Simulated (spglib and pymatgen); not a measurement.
## La(NiSn)₂: one structure

This cell was written in a non-standard basis with a shifted origin.

```yaml
crystal:
  lattice:
    - [5.39165, 2.09691, 2.48990]
    - [-1.21601, -3.63025, -2.27506]
    - [7.59680, 6.86977, -6.30466]
  atoms:
    - { symbol: La, position: [0.32509, 0.82526, 0.04953] }
    - { symbol: La, position: [0.30685, 0.82526, 0.56777] }
    - { symbol: Ni, position: [0.06597, 0.32526, 0.80865] }
    - { symbol: Ni, position: [0.69425, 0.82526, 0.18037] }
    - { symbol: Ni, position: [0.93769, 0.82526, 0.43693] }
    - { symbol: Ni, position: [0.56597, 0.32526, 0.80865] }
    - { symbol: Sn, position: [0.94251, 0.82526, 0.93211] }
    - { symbol: Sn, position: [0.68943, 0.82526, 0.68519] }
    - { symbol: Sn, position: [0.56597, 0.32526, 0.30865] }
    - { symbol: Sn, position: [0.06597, 0.32526, 0.30865] }
```

Problem. Determine the space group and list the independent atoms.

Solution. Tetragonal, point group 4/mmm, Pearson symbol tP10; the primitive cell holds 10 atoms. Sites, in one of the equivalent choices of origin:

Space group P4/nmm, origin choice 1 (No. 129); a = b = 4.4535 Å, c = 10.2463 Å, α = β = γ = 90.00°

```csv
atom,site,symmetry,x,y,z
La,2c,4mm,0.0000,0.5000,0.2409
Ni,2a,-4m2,0.0000,0.0000,0.0000
Ni,2c,4mm,0.5000,0.0000,0.3717
Sn,2b,-4m2,0.5000,0.5000,0.5000
Sn,2c,4mm,0.5000,0.0000,0.1235
```

The structure is the DFT-relaxed one (GGA, GGA+U or r2SCAN) of Materials Project entry mp-1078717. Worked out with spglib and pymatgen to 0.01 Å.
